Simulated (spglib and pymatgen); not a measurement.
## Ba₃Sr₉Al₄(O₄F)₄: a form to analyse

Ba3Sr9Al4(O4F)4: tetragonal, a = 6.9523 Å, b = 6.9523 Å, c = 11.2905 Å, α = 90.00°, β = 90.00°, γ = 90.00°.

Compute d for (2 -1 0) and (111) and their interplanar angle.

d(2 -1 0) = 3.109 Å, d(111) = 4.507 Å, angle between normals 73.1°; both lie in the zone [-1 -2 3].

Compute d for (-1 -1 2) and (2 0 -1) and their interplanar angle.

d(-1 -1 2) = 3.707 Å, d(2 0 -1) = 3.322 Å, angle between normals 134.7°; both lie in the zone [132].

Compute d for (121) and (001) and their interplanar angle.

d(121) = 2.998 Å, d(001) = 11.291 Å, angle between normals 74.6°; both lie in the zone [2 -1 0].

The structure is the DFT-relaxed one (GGA, GGA+U or r2SCAN) of Materials Project entry mp-1228149. (spglib and pymatgen; tolerance 0.01 Å.)
